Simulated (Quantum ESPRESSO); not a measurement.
A zone-centre phonon calculation of NaF (Fm-3m, 2 atoms in the cell) with Quantum ESPRESSO.

Computed with PBE, SSSP 1.1.2 precision (PBE) pseudopotentials (plane waves; Quantum ESPRESSO).

```
CELL_PARAMETERS angstrom
     -2.32194     0.00000     2.32194
      0.00000     2.32194     2.32194
     -2.32194     2.32194     0.00000
ATOMIC_POSITIONS crystal
  Na 0.00000 0.00000 0.00000
  F  0.50000 0.50000 0.50000
```

Reference input (self-consistent single point, DFT, PBE, plane waves, SSSP 1.1.2 precision (PBE) pseudopotentials): ecutwfc = 75 Ry; occupations = smearing; smearing = fermi-dirac; degauss = 0.000734986 Ry; potentials = {Na: Na_ONCV_PBE-1.0.oncvpsp.upf, F: F.oncvpsp.upf}; K_POINTS = automatic 9 9 9 0 0 0; conv_thr = 1e-08 Ry. This run's input differs from it in these lines:

```diff
@@ -14,5 +14,4 @@
    ecutwfc = 75,
-   occupations = 'smearing',
-   smearing = 'fermi-dirac',
-   degauss = 0.000734986,
+   occupations = 'fixed',
+   nbnd = 10,
 /
@@ -28,3 +27,3 @@
 K_POINTS automatic
-9 9 9  0 0 0
+5 5 5  0 0 0
```

Step 2 (ph.x):

```fortran
phonons at the zone centre
&inputph
   prefix = 'scf',
   outdir = './out',
   tr2_ph = 1.0d-14,
   fildyn = 'dyn.G',
   epsil = .true.,
/
0.0 0.0 0.0
```

Step 3 (dynmat.x):

```fortran
&input
   fildyn = 'dyn.G',
   asr = 'crystal',
/
```

Output (repeated stretches shortened):

Output of step 1:

```
     Self-consistent Calculation

     iteration #  1     ecut=    75.00 Ry     beta= 0.70

     total energy              =    -134.65249258 Ry
     estimated scf accuracy    <       0.20682539 Ry

     iteration #  2     ecut=    75.00 Ry     beta= 0.70

     total energy              =    -134.70489638 Ry
     estimated scf accuracy    <       0.17122427 Ry

     iteration #  3     ecut=    75.00 Ry     beta= 0.70

     total energy              =    -134.73994441 Ry
     estimated scf accuracy    <       0.00133457 Ry

   [... 4 blocks of this kind left out ...]

     iteration #  8     ecut=    75.00 Ry     beta= 0.70

     total energy              =    -134.74010567 Ry
     estimated scf accuracy    <       0.00000001 Ry

     iteration #  9     ecut=    75.00 Ry     beta= 0.70
     End of self-consistent calculation

     highest occupied, lowest unoccupied level (ev):     1.2448    7.5516

!    total energy              =    -134.74010567 Ry
     estimated scf accuracy    <          1.3E-11 Ry

     convergence has been achieved in   9 iterations

     Forces acting on atoms (cartesian axes, Ry/au):

     atom    1 type  1   force =     0.00000000    0.00000000   -0.00000000
     atom    2 type  2   force =     0.00000000    0.00000000    0.00000000

     Total force =     0.000000     Total SCF correction =     0.000000

          total   stress  (Ry/bohr**3)                   (kbar)     P=       12.70
   0.00008634   0.00000000  -0.00000000           12.70        0.00       -0.00
   0.00000000   0.00008634   0.00000000            0.00       12.70        0.00
  -0.00000000   0.00000000   0.00008634           -0.00        0.00       12.70

   JOB DONE.
```

Output of step 2:

```
     Reading xml data from directory:

     ./out/scf.save/

     G-vector sticks info
     --------------------
     sticks:   dense  smooth     PW     G-vecs:    dense   smooth      PW
     Sum         805     805    241                14841    14841    2445

     Reading collected, re-writing distributed wavefunctions in ./out/

     Number and degeneracy of irreps per q-point
       N         xq(1)         xq(2)         xq(3)   N irreps
       1   0.000000000   0.000000000   0.000000000       2
        3   3

     Calculation of q =    0.0000000   0.0000000   0.0000000

     phonons at the zone centre

     bravais-lattice index     =            2
     lattice parameter (alat)  =       8.7757  a.u.
     unit-cell volume          =     168.9594 (a.u.)^3
   [... lines left out ...]

     ./F.oncvpsp.upf
     Pseudo is Norm-conserving + core correction, Zval =  7.0
     Using radial grid of  832 points,  5 beta functions with:

     Mode symmetry, O_h (m-3m)  point group:

     Electric field:
     Dielectric constant
     Born effective charges as d Force / d E

     Atomic displacements:
     There are    2 irreducible representations

     Representation     1      3 modes -  To be done

     Representation     2      3 modes -  To be done

     Alpha used in Ewald sum =   2.8000
     Electric Fields Calculation

      iter #   1   av.it.:   5.3
      thresh= 1.000E-02 alpha_mix =  0.700 |ddv_scf|^2 =  1.614E-08

      iter #   2   av.it.:  10.1
      thresh= 1.270E-05 alpha_mix =  0.700 |ddv_scf|^2 =  1.530E-09

   [... 2 blocks of this kind left out ...]

      iter #   5   av.it.:  10.4
      thresh= 4.510E-08 alpha_mix =  0.700 |ddv_scf|^2 =  2.416E-15

     End of electric fields calculation
          Dielectric constant in cartesian axis

          (       1.884670552      -0.000000000      -0.000000000 )
          (      -0.000000000       1.884670552       0.000000000 )
          (      -0.000000000       0.000000000       1.884670552 )

          Effective charges (d Force / dE) in cartesian axis without acoustic sum rule applied (asr)

           atom    1  Na    Mean Z*:        1.01741
      Ex  (        1.01741        0.00000       -0.00000 )
      Ey  (        0.00000        1.01741       -0.00000 )
      Ez  (       -0.00000       -0.00000        1.01741 )
           atom    2  F     Mean Z*:       -1.01456
      Ex  (       -1.01456       -0.00000        0.00000 )
      Ey  (       -0.00000       -1.01456       -0.00000 )
      Ez  (        0.00000        0.00000       -1.01456 )

          Effective charges Sum: Mean:        0.00285
   [... lines left out ...]
     freq (    3) =       0.433724 [THz] =      14.467471 [cm-1]
     freq (    4) =       7.484749 [THz] =     249.664356 [cm-1]
     freq (    5) =       7.484749 [THz] =     249.664356 [cm-1]
     freq (    6) =       7.484749 [THz] =     249.664356 [cm-1]
 **************************************************************************

     Mode symmetry, O_h (m-3m)  point group:

     freq (   1-   3) =         14.5  [cm-1]   --> T_1u G_15  G_4- I
     freq (   4-   6) =        249.7  [cm-1]   --> T_1u G_15  G_4- I
   JOB DONE.
```

Output of step 3:

```
     diagonalizing the dynamical matrix ...

 q =      0.00000000     0.00000000     0.00000000
 **************************************************************************
     freq (    1) =       0.000000 [THz] =       0.000000 [cm-1]
 (  0.000000   0.000000    -0.707107   0.000000     0.000000   0.000000   )
 (  0.000000   0.000000    -0.707107   0.000000     0.000000   0.000000   )
     freq (    2) =       0.000000 [THz] =       0.000000 [cm-1]
 ( -0.707107   0.000000     0.000000   0.000000     0.000000   0.000000   )
 ( -0.707107   0.000000     0.000000   0.000000     0.000000   0.000000   )
     freq (    3) =       0.000000 [THz] =       0.000000 [cm-1]
 (  0.000000   0.000000     0.000000   0.000000    -0.707107   0.000000   )
 (  0.000000   0.000000     0.000000   0.000000    -0.707107   0.000000   )
     freq (    4) =       7.484187 [THz] =     249.645614 [cm-1]
 (  0.000000   0.000000     0.637017   0.000000     0.000000   0.000000   )
 (  0.000000   0.000000    -0.770849   0.000000     0.000000   0.000000   )
     freq (    5) =       7.484187 [THz] =     249.645614 [cm-1]
 (  0.000000   0.000000     0.000000   0.000000    -0.637017   0.000000   )

     Polarizability (A^3 units)
     multiply by 0.772266 for Clausius-Mossotti correction
         1.762615   -0.000000   -0.000000
        -0.000000    1.762615    0.000000
        -0.000000    0.000000    1.762615

     IR activities are in (D/A)^2/amu units

# mode   [cm-1]    [THz]      IR
    1      0.00    0.0000    0.0000
    2      0.00    0.0000    0.0000
    3      0.00    0.0000    0.0000
    4    249.65    7.4842    2.2894
    5    249.65    7.4842    2.2894
    6    249.65    7.4842    2.2894

   JOB DONE.
```

The run converged in 9 iterations. 

Summary of the result:
| Property | Value |
|---|---|
| Free energy E − TS | -1833.2325 eV |
| Top of the valence band (on the code's own zero) | 1.24 eV |
| Gap on the k-point mesh | 6.31 eV |
| Pressure | 1.27 GPa |
| Zone-centre frequencies (cm⁻¹; negative means imaginary) | 0, 0, 0, 250, 250, 250 |
| ε∞ at this k-point mesh, which may be far from converged in small-gap cells (xx, yy, zz) | 1.88, 1.88, 1.88 |
| Born charges at this mesh (mean of the diagonal, e) | Na 1.02, F -1.02 |

The starting cell has typed, rounded lattice constants, without a prior relaxation at this level. Its lattice was rescaled by up to half a per cent. The frequencies listed for the zone centre hold no LO-TO term.
